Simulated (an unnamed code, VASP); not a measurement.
# Cross-check of AlN between VASP and the unnamed code, part 2 of 2

Aim: how closely do two programs agree when they are given the same cell, functional and k mesh?  The cell comes out of the VASP series on this material, whose earlier steps may have relaxed, scaled or displaced it; both programs get it as it stands.

VASP 6.6.1 and the unnamed code.

So far. Step 2 (VASP: band structure, r2SCAN): The run ends at a pressure of -0.06 GPa, with forces up to 0.0073 eV/Å.

### Step 6. The unnamed code: single point, r2SCAN

Level of this step: the unnamed code beside VASP: Kohn-Sham DFT, plane waves, r2SCAN (unnamed code).

With cell and atoms fixed, the geometry can't cause a difference; cores, projectors, grids and the points listed under the comparison can.

The cell comes out of the VASP series on this material, whose earlier steps may have relaxed, scaled or displaced it; both programs get it as it stands.

input.yaml

```yaml
crystal:
  lattice:
    - [3.1057024824, 0.0, 0.0]
    - [-1.5528512412, 2.6896172464, 0.0]
    - [0.0, 0.0, 4.973887517]
  atoms:
    - { symbol: Al, position: [0.6666666667, 0.3333333333, 6.83508e-05] }
    - { symbol: Al, position: [0.3333333333, 0.6666666667, 0.5000683508] }
    - { symbol: "N", position: [0.6666666667, 0.3333333333, 0.3819316492] }
    - { symbol: "N", position: [0.3333333333, 0.6666666667, 0.8819316492] }
hamiltonian:
  xc: r2scan
  pseudopotentials: { kind: paw }
kpoints:
  mp_grid: { grid: [12, 12, 7] }
scf:
  occupations: { method: gaussian, width: 0.05 }
  n_extra_bands: 5
output:
  forces: true
  stress: true
  eigenvalues: true
```

On the command line:

```sh
$ dft run input.yaml --threads 2 --pin off --max-ram 4608MiB --backend cpu --events-out ev --progress --plain --runs-dir out
```

Numbers of over 12 decimals in the logs are rounded to 6 here.

Log:

```text
[...]
Crystal: 4 atoms, lattice volume = 41.548 Å³
Basis set: ecut = 500 eV, 1087 PW (Γ), exchange–correlation on 96×96×160 points (64 copies of the dense FFT grid, shifted against one another)
Bands: 13, of which v1, the nominal top of the filled ones, is band 8 counted from 1 (7 counted from 0)
Symmetry: 12 space group operations
[...]
k-point 0: bands = [... 4 lower, 6.0546, 6.7193, 6.7193, 6.9517, 11.8405, 14.4817, 18.5658, 19.0036, ... 1 higher]
  k-point 1: bands = [... 4 lower, 6.0857, 6.5001, 6.6845, 6.6845, 12.2155, 14.5277, 18.4257, 18.9706, ... 1 higher]
  k-point 2: bands = [... 4 lower, 6.1739, 6.1739, 6.5882, 6.5882, 13.0298, 14.5865, 18.1541, 18.9726, ... 1 higher]
  k-point 75: bands = [... 4 lower, 2.7774, 3.2785, 6.0714, 6.0714, 14.6797, 15.4532, 15.6802, 15.6802, ... 1 higher]
[key lines of the parts left out:]
SCF converged after 7 iterations
Free energy (F): -1856.970298 eV
Fermi energy:    9.396065 eV
P = ⅓ Tr σ = 0.3271 GPa (3.271 kbar)
```

Wall time 7.9 s (2 threads of Arm Neoverse N1, shared host); peak memory 0.43 GiB.

The run ends at a pressure of 0.33 GPa, with forces up to 0.0086 eV/Å.

### Step 7. VASP: single point, r2SCAN

The same cell, functional, mesh and smearing now go to VASP, with its own data sets and cutoff.

INCAR

```
SYSTEM = AlN
PREC = Accurate
ENCUT = 520
EDIFF = 1E-06
NELM = 100
ISMEAR = 0
SIGMA = 0.05
LREAL = .FALSE.
ALGO = Normal
METAGGA = R2SCAN
LASPH = .TRUE.
NBANDS = 40
LORBIT = 11
LWAVE = .FALSE.
LCHARG = .FALSE.
KPAR = 4
LOPTICS = .TRUE.
NEDOS = 1500
CSHIFT = 0.1
```

POSCAR

```
AlN
1.0
    3.1057024824      0.0000000000      0.0000000000
   -1.5528512412      2.6896172464      0.0000000000
    0.0000000000      0.0000000000      4.9738875170
Al N
2 2
Direct
    0.6666666667      0.3333333333      0.0000683508
    0.3333333333      0.6666666667      0.5000683508
    0.6666666667      0.3333333333      0.3819316492
    0.3333333333      0.6666666667      0.8819316492
```

KPOINTS

```
Automatic mesh
0
Gamma
12 12 7
0 0 0
```

PAW data sets: Al and N (PBE family, release 64).

On the command line:

```sh
$ mpirun -np 4 vasp_std
```

Log:

```text
[banner, memory and clock lines left out]
running    4 mpi-ranks, on    1 nodes
[...]
[... a notice as in an earlier step ...]

 LDA part: xc-table for (None), standard interpolation
 POSCAR, INCAR and KPOINTS ok, starting setup
[...]
entering main loop
       N       E                     dE             d eps       ncg     rms          rms(c)
DAV:   1     0.332353929353E+02    0.33235E+02   -0.59988E+03  6080   0.370E+02
DAV:   2    -0.446064437681E+02   -0.77842E+02   -0.73411E+02  7760   0.118E+02
DAV:   3    -0.471023097874E+02   -0.24959E+01   -0.24727E+01  7480   0.182E+01
DAV:   4    -0.471199398737E+02   -0.17630E-01   -0.17627E-01  7304   0.158E+00
[...]
DAV:  13    -0.384563510440E+02    0.33943E-05   -0.11472E-07  4968   0.215E-03    0.126E-03
DAV:  14    -0.384563521206E+02   -0.10766E-05   -0.23973E-08  4568   0.783E-04    0.616E-04
DAV:  15    -0.384563518108E+02    0.30973E-06   -0.15305E-09  4280   0.141E-04
   1 F= -.38456352E+02 E0= -.38456352E+02  d E =-.133026E-10
 optical routines
 imaginary and real dielectric function
 direction            1
 direction            2
 direction            3
```

From OUTCAR (step 7):

```text
  Total       -0.0228025     -0.0228025     -0.0027434      0.0000000      0.0000000     -0.0000000
  in kB       -0.8793179     -0.8793179     -0.1057906      0.0000000      0.0000000     -0.0000000
  external PRESSURE =      -0.6214755 kB  Pullay stress =       0.0000000 kB

 POSITION                                       TOTAL-FORCE (eV/Angst)
 -----------------------------------------------------------------------------------
      1.55285      0.89654      0.00034        -0.000000      0.000000      0.007304
     -0.00000      1.79308      2.48728         0.000000     -0.000000      0.007304
      1.55285      0.89654      1.89969         0.000000      0.000000     -0.007304
     -0.00000      1.79308      4.38663         0.000000      0.000000     -0.007304
 -----------------------------------------------------------------------------------
    total drift:                               -0.000000     -0.000000     -0.018495

  FREE ENERGIE OF THE ION-ELECTRON SYSTEM (eV)
  ---------------------------------------------------
  free  energy   TOTEN  =       -38.4563518108 eV

  energy  without entropy=      -38.4563518108  energy(sigma->0) =      -38.45635181

[... 1 part as in an earlier step ...]

[... 2 further parts left out ...]
[key lines of the parts left out:]
E-fermi :   6.1301
```

### Step 8. Differences

The two programs side by side:

```
              quantity  unnamed  VASP  difference
        pressure (GPa)    0.33  -0.06       +0.39
gap on the k mesh (eV)   4.889  4.929      -0.041
```

### Step 9. Outcome

| Item | Value |
| --- | --- |
| difference in gap over the path points (band structure, r2SCAN) | -0.041 eV |
| difference in gap on the k mesh (single point, r2SCAN) | -0.041 eV |

What this shows: The difference in gap on the k mesh is -0.041 eV (single point, r2SCAN), within the 0.08 eV picked in this series as the mark of a large difference. For band structure, r2SCAN: with the unnamed code's all-electron LAPW method the difference in gap over the path points shrinks in size, from -0.041 to -0.014 eV. The all-electron run, which needs no data set, lies 0.014 eV from VASP and 0.027 eV from the unnamed code's PAW result, so it sides with VASP. Differences of this kind measure data sets and numerical settings, not the functional's error against experiment.

[Lines on the potential files, build, host, timing and source positions are cut from VASP's logs without a mark.]

[Logs are printed without paths, hosts, clocks, repeated set-up lines and the standing remarks that a program may print on its own settings, such as how far it seeks lower states.]

[Hosts, paths, dates, database ids (printed as entryN), source tags and the programs' standing remarks are cut or masked in the printed files.]
